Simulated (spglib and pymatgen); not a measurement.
Total pair distribution g(r) of the ideal crystal, all pairs weighted alike, broadened by a Gaussian of σ = 0.08 Å:

(r (Å), g(r)): (2.3, 0.00); (2.4, 0.12); (2.5, 0.93); (2.6, 2.63); (2.7, 3.11); (2.8, 1.06); (2.9, 0.36); (3.0, 2.72); (3.1, 5.88); (3.2, 3.41); (3.3, 0.96); (3.4, 0.14); (3.5, 0.01); (3.6, 0.00); (3.7, 0.00); (3.8, 0.00); (3.9, 0.00); (4.0, 0.00); (4.1, 0.00); (4.2, 0.01); (4.3, 0.10); (4.4, 0.39); (4.5, 1.70); (4.6, 2.38); (4.7, 1.31); (4.8, 2.00); (4.9, 2.58); (5.0, 0.91); (5.1, 0.25); (5.2, 1.38); (5.3, 2.56); (5.4, 1.23); (5.5, 0.23); (5.6, 0.06); (5.7, 0.23); (5.8, 0.93); (5.9, 1.75); (6.0, 1.38)

**Question.** Which structure gives this pair distribution?
A) ZrN, Fm-3m (No. 225), a = b = c = 4.5885 Å, α = β = γ = 90.00°
B) ZrAl3, Pm-3m (No. 221), a = b = c = 4.0820 Å, α = β = γ = 90.00°
C) ZrSi, Cmcm (No. 63), a = 3.7714 Å, b = 9.9472 Å, c = 3.7568 Å, α = β = γ = 90.00°
D) ZrAl2, P6₃/mmc (No. 194), a = b = 5.2756 Å, c = 8.7387 Å, α = β = 90.00°, γ = 120.00°

**Answer.** D, ZrAl2, P6₃/mmc (No. 194), a = b = 5.2756 Å, c = 8.7387 Å, α = β = 90.00°, γ = 120.00°

Other candidates: ZrSi, DFT-relaxed, Materials Project mp-11322; ZrAl3, DFT-relaxed, Materials Project mp-569775; ZrN, DFT-relaxed, Materials Project mp-1352.

The structure is the DFT-relaxed one (GGA, GGA+U or r2SCAN) of Materials Project entry mp-2772. By spglib and pymatgen, symprec 0.01 Å.
